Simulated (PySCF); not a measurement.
Gas-phase reaction: 2 GeH2Cl2 → GeCl4 + GeH2 + 2 H

Method: PySCF energies (xtb for GFN2) plus ideal-gas RRHO corrections (1 bar). † marks an energy on the PBE0/def2-TZVP geometry and frequencies; other levels use their own. MP2 and CCSD(T) freeze the core. Open shells (unrestricted): H (multiplicity 2); the rest are closed-shell singlets. GFN2 has no spin-polarisation term. Ge: all electrons, no relativistic terms. GeH2: computed as isolated molecules; such fragments, hydroxides, amides, oligomers or adducts are transient or little studied in the gas. MP2 isn't extrapolated to the basis-set limit; its ΔH°(298 K) is 577.2 kJ in def2-SVP and 603.4 kJ in def2-TZVPP. CCSD(T) isn't extrapolated to the basis-set limit; its ΔH°(298 K) is 587.0 kJ in def2-SVP and 616.1 kJ in def2-TZVPP. The harmonic model lacks anharmonicity and excited electronic states, which grow with temperature; levels with a mode under 35 cm⁻¹ are left out.

```tsv
level	ΔE electronic, kJ	ΔH°(298 K), kJ	ΔS°(298 K), J/K	ΔG°(2000 K), kJ
BLYP/def2-TZVP†	628	589	197	156
CCSD(T)/def2-TZVPP†	656	616	197	183
GFN2-xTB	665	631	204	189
M06-2X/def2-TZVP†	645	605	197	172
MP2/def2-TZVPP†	643	603	197	170
PBE/def2-SVP	626	588	198	155
PBE/def2-TZVP†	632	592	197	159
PBE0/def2-SVP†	642	603	197	170
PBE0/def2-TZVP	645	606	197	173
LDA/def2-TZVP†	701	662	197	229
ωB97X-V/def2-TZVP†	658	619	197	186
```
ΔH° is lowest at PBE/def2-SVP and highest at LDA/def2-TZVP†. No reference value is set beside these.
